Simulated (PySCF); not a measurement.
Gas-phase reaction: 2 SH + 3 F → H2S + SF3

Energies from PySCF, thermal terms from the rigid-rotor harmonic-oscillator model, ideal gas at 1 bar. 'Table' is the NASA 1993 thermochemical table (part measured, part estimated). After a fit of one offset per element over all species, the range-separated, M06-2X, PBE0/def2-QZVP and CCSD(T)/def2-TZVPP enthalpies, where run, lie to one side of the table for SF3 (+47 kJ/mol): a fault of the table's entry, another state or a shared error of the levels is possible; this was not checked at source. † marks an energy on the PBE0/def2-TZVP geometry and frequencies; other levels use their own. CCSD(T) freezes the core. 6-31G* has spherical d functions here. Open shells (unrestricted): SH (multiplicity 2), F (multiplicity 2), SF3 (multiplicity 2); the rest are closed-shell singlets. Spin-orbit splitting is ignored; it lowers the true energy and changes the entropy of SH, F. B3LYP is the form with VWN-RPA correlation. For this reaction the table lies outside the span of B3LYP, CCSD(T), M06-2X, MP2, PBE0, r2SCAN, ωB97M-V, ωB97X-V in their largest bases here; which side is off was not settled. CCSD(T) isn't extrapolated to the basis-set limit. The table's entry may be an old estimate for SH, SF3 (not checked at source).

```csv
level,"ΔH°(298 K), kJ"
table,-1040.4
B3LYP/def2-TZVP†,[?]
CCSD(T)/def2-SVP†,-775.6
HF/6-31G*,-349.0
M06-2X/def2-TZVP†,[?]
PBE0/def2-QZVP†,-998.7
r2SCAN/def2-TZVP†,[?]
```

Problem. Complete the blanks.

Solution. 
- B3LYP/def2-TZVP†, ΔH°(298 K), kJ: -978.6
- M06-2X/def2-TZVP†, ΔH°(298 K), kJ: -980.9
- r2SCAN/def2-TZVP†, ΔH°(298 K), kJ: -1026.6
